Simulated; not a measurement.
Caution, from a PySCF single point (B3LYP-D3(BJ)/def2-TZVP) at this geometry: the restricted solution is unstable towards spin-unrestricted or complex orbitals, so a lower solution exists and this singlet may not be the ground state. This singlet is an excited state, 0.64 eV above the relaxed triplet at the level frozen-core CCSD(T)/cc-pVTZ // B3LYP-D3(BJ)/def2-TZVP (unnamed code).

Calculation: the unnamed code with B3LYP-D3(BJ)/def2-TZVP. No frequencies were computed at this level.

Input for the unnamed code:
```yaml
crystal:
  periodic: [false, false, false]
  atoms:
    - { symbol: C, position_ang: [-1.475779, -0.122646, -0.111236] }
    - { symbol: C, position_ang: [-0.16793, -0.528055, -0.590359] }
    - { symbol: Si, position_ang: [1.424823, 0.156915, 0.055408] }
    - { symbol: H, position_ang: [-1.58741, 0.85053, 0.377187] }
    - { symbol: H, position_ang: [-1.607885, -0.897562, 0.657973] }
    - { symbol: H, position_ang: [-2.269193, -0.280378, -0.844985] }
    - { symbol: H, position_ang: [1.522704, 1.207662, 1.080107] }
    - { symbol: H, position_ang: [2.046844, 0.650901, -1.176844] }
    - { symbol: H, position_ang: [2.113829, -1.037367, 0.552749] }
basis:
  gaussian: { orbitals: def2-tzvp }
hamiltonian:
  xc: b3lyp
  dispersion: d3bj
relax:
  max_steps: 150
```

Output:

```
Functional definition: B3LYP
885 factors; their error is unknown
mean field evaluation 1: about -10041.3869 eV, gradient 4.9e1 eV
mean field evaluation 2: about -10037.3264 eV, gradient 5.9e1 eV
mean field evaluation 4: about -10047.1234 eV, gradient 3.9e0 eV
mean field evaluation 8: about -10047.1620 eV, gradient 2.0e-2 eV
mean field evaluation 16: about -10047.1763 eV, gradient 1.6e-4 eV
mean field -10047.17628445 eV, -369.2269182329 hartree, gradient 4.3e-5 eV, S^2 0.000000; 0 other end points of the search recorded, 0 dependent functions left out
reference -10047.17654545 eV, -369.2269278245 hartree; 16, 16 occupied and 119, 119 virtual orbitals, 885 factors
relax step   1: F+E_penalty+E_count = -10047.44147810 eV  Δ(F+E_penalty+E_count) = +0.000e0 eV  max|allowed force component| = 5.506e-1 eV/Å  Δτ_max = 0.0000 Å  (29 SCF iters, accepted)
these checks for a lower state are left out or cut short: starts, cluster_reference, orbital_swaps, neighbouring_geometries, increment
885 factors; their error is unknown
mean field -10047.21148551 eV, -369.2282118478 hartree, gradient 1.2e-5 eV, S^2 0.000000; 0 other end points of the search recorded, 0 dependent functions left out
reference -10047.21174780 eV, -369.2282214870 hartree; 16, 16 occupied and 119, 119 virtual orbitals, 885 factors
relax step   2: F+E_penalty+E_count = -10047.47531759 eV  Δ(F+E_penalty+E_count) = -3.384e-2 eV  max|allowed force component| = 3.488e-1 eV/Å  Δτ_max = 0.0551 Å  (34 SCF iters, accepted)
these checks for a lower state are left out or cut short: starts, cluster_reference, orbital_swaps, neighbouring_geometries, increment
885 factors; their error is unknown
mean field evaluation 32: about -10047.2190 eV, gradient 1.4e-5 eV
mean field -10047.21897700 eV, -369.2284871551 hartree, gradient 1.4e-5 eV, S^2 0.000000; 0 other end points of the search recorded, 0 dependent functions left out
reference -10047.21923901 eV, -369.2284967839 hartree; 16, 16 occupied and 119, 119 virtual orbitals, 885 factors
relax step   3: F+E_penalty+E_count = -10047.48369752 eV  Δ(F+E_penalty+E_count) = -8.380e-3 eV  max|allowed force component| = 1.764e-1 eV/Å  Δτ_max = 0.0458 Å  (35 SCF iters, accepted)
these checks for a lower state are left out or cut short: starts, cluster_reference, orbital_swaps, neighbouring_geometries, increment
885 factors; their error is unknown
mean field -10047.22211751 eV, -369.2286025668 hartree, gradient 2.5e-5 eV, S^2 0.000000; 0 other end points of the search recorded, 0 dependent functions left out
reference -10047.22237896 eV, -369.2286121747 hartree; 16, 16 occupied and 119, 119 virtual orbitals, 885 factors
relax step   4: F+E_penalty+E_count = -10047.48849392 eV  Δ(F+E_penalty+E_count) = -4.796e-3 eV  max|allowed force component| = 7.911e-2 eV/Å  Δτ_max = 0.0592 Å  (33 SCF iters, accepted)
these checks for a lower state are left out or cut short: starts, cluster_reference, orbital_swaps, neighbouring_geometries, increment
885 factors; their error is unknown
mean field -10047.22312118 eV, -369.2286394509 hartree, gradient 1.3e-5 eV, S^2 0.000000; 0 other end points of the search recorded, 0 dependent functions left out
reference -10047.22338214 eV, -369.2286490409 hartree; 16, 16 occupied and 119, 119 virtual orbitals, 885 factors
relax step   5: F+E_penalty+E_count = -10047.49081689 eV  Δ(F+E_penalty+E_count) = -2.323e-3 eV  max|allowed force component| = 6.665e-2 eV/Å  Δτ_max = 0.0510 Å  (34 SCF iters, accepted)
these checks for a lower state are left out or cut short: starts, cluster_reference, orbital_swaps, neighbouring_geometries, increment
885 factors; their error is unknown
mean field -10047.22357254 eV, -369.2286560381 hartree, gradient 1.6e-5 eV, S^2 0.000000; 0 other end points of the search recorded, 0 dependent functions left out
reference -10047.22383343 eV, -369.2286656258 hartree; 16, 16 occupied and 119, 119 virtual orbitals, 885 factors
relax step   6: F+E_penalty+E_count = -10047.49136424 eV  Δ(F+E_penalty+E_count) = -5.473e-4 eV  max|allowed force component| = 4.041e-2 eV/Å  Δτ_max = 0.0298 Å  (33 SCF iters, accepted)
these checks for a lower state are left out or cut short: starts, cluster_reference, orbital_swaps, neighbouring_geometries, increment
885 factors; their error is unknown
mean field -10047.22379743 eV, -369.2286643026 hartree, gradient 1.4e-5 eV, S^2 0.000000; 0 other end points of the search recorded, 0 dependent functions left out
reference -10047.22405821 eV, -369.2286738860 hartree; 16, 16 occupied and 119, 119 virtual orbitals, 885 factors
relax step   7: F+E_penalty+E_count = -10047.49219620 eV  Δ(F+E_penalty+E_count) = -8.320e-4 eV  max|allowed force component| = 7.627e-2 eV/Å  Δτ_max = 0.0629 Å  (33 SCF iters, accepted)
these checks for a lower state are left out or cut short: starts, cluster_reference, orbital_swaps, neighbouring_geometries, increment
885 factors; their error is unknown
mean field evaluation 64: about -10047.2246 eV, gradient 1.4e-4 eV
mean field -10047.22460566 eV, -369.2286940044 hartree, gradient 1.1e-5 eV, S^2 0.000000; 0 other end points of the search recorded, 0 dependent functions left out
reference -10047.22486649 eV, -369.2287035900 hartree; 16, 16 occupied and 119, 119 virtual orbitals, 885 factors
relax step   8: F+E_penalty+E_count = -10047.49266738 eV  Δ(F+E_penalty+E_count) = -4.712e-4 eV  max|allowed force component| = 3.178e-2 eV/Å  Δτ_max = 0.0156 Å  (33 SCF iters, accepted)
these checks for a lower state are left out or cut short: starts, cluster_reference, orbital_swaps, neighbouring_geometries, increment
885 factors; their error is unknown
mean field -10047.22433766 eV, -369.2286841557 hartree, gradient 1.5e-5 eV, S^2 0.000000; 0 other end points of the search recorded, 0 dependent functions left out
reference -10047.22459843 eV, -369.2286937389 hartree; 16, 16 occupied and 119, 119 virtual orbitals, 885 factors
relax step   9: F+E_penalty+E_count = -10047.49214667 eV  Δ(F+E_penalty+E_count) = +5.207e-4 eV  max|allowed force component| = 1.111e-1 eV/Å  Δτ_max = 0.0129 Å  (34 SCF iters, rejected (line search))
these checks for a lower state are left out or cut short: starts, cluster_reference, orbital_swaps, neighbouring_geometries, increment
885 factors; their error is unknown
mean field -10047.22475331 eV, -369.2286994306 hartree, gradient 1.2e-5 eV, S^2 0.000000; 0 other end points of the search recorded, 0 dependent functions left out
reference -10047.22501418 eV, -369.2287090174 hartree; 16, 16 occupied and 119, 119 virtual orbitals, 885 factors
relax step  10: F+E_penalty+E_count = -10047.49274978 eV  Δ(F+E_penalty+E_count) = -8.240e-5 eV  max|allowed force component| = 1.092e-2 eV/Å  Δτ_max = 0.0063 Å  (34 SCF iters, accepted)
these checks for a lower state are left out or cut short: starts, cluster_reference, orbital_swaps, neighbouring_geometries, increment
885 factors; their error is unknown
mean field -10047.22475977 eV, -369.2286996681 hartree, gradient 1.4e-5 eV, S^2 0.000000; 0 other end points of the search recorded, 0 dependent functions left out
reference -10047.22502061 eV, -369.2287092538 hartree; 16, 16 occupied and 119, 119 virtual orbitals, 885 factors
relax step  11: F+E_penalty+E_count = -10047.49278032 eV  Δ(F+E_penalty+E_count) = -3.054e-5 eV  max|allowed force component| = 3.723e-3 eV/Å  Δτ_max = 0.0121 Å  (33 SCF iters, accepted)
885 factors; their error is unknown
mean field evaluation 96: about -10041.4839 eV, gradient 4.8e1 eV
mean field -10047.22475977 eV, -369.2286996681 hartree, gradient 1.1e-5 eV, S^2 0.000000; 1 other end points of the search recorded, 0 dependent functions left out
reference -10047.22502061 eV, -369.2287092538 hartree; 16, 16 occupied and 119, 119 virtual orbitals, 885 factors
Total energy: -10047.49304116 eV, -369.2385588271 hartree
Atom 0 at    -1.452876    -0.075911    -0.166559 Å, force     0.001046    -0.003309     0.002548 eV/Å
Atom 1 at    -0.189349    -0.637793    -0.580416 Å, force    -0.003724     0.002812     0.000125 eV/Å
Atom 2 at     1.407335     0.073897     0.073801 Å, force     0.003072    -0.002928     0.000556 eV/Å
Atom 3 at    -1.514795     0.937490     0.256901 Å, force     0.001468    -0.002219    -0.000768 eV/Å
Atom 4 at    -1.537905    -0.774655     0.706867 Å, force     0.000120     0.002864    -0.001383 eV/Å
Atom 5 at    -2.317311    -0.305734    -0.796150 Å, force     0.001270    -0.000029    -0.000859 eV/Å
Atom 6 at     1.353526     1.097457     1.161400 Å, force    -0.000554     0.002294    -0.000670 eV/Å
Atom 7 at     1.951569     0.713899    -1.153924 Å, force    -0.001129    -0.000431     0.002657 eV/Å
Atom 8 at     2.299808    -1.028651     0.498079 Å, force    -0.001570     0.000947    -0.002206 eV/Å
Dipole moment:    -0.247204     0.199936     0.256678 e Å
```

Cost: around 40 core-seconds (rough).
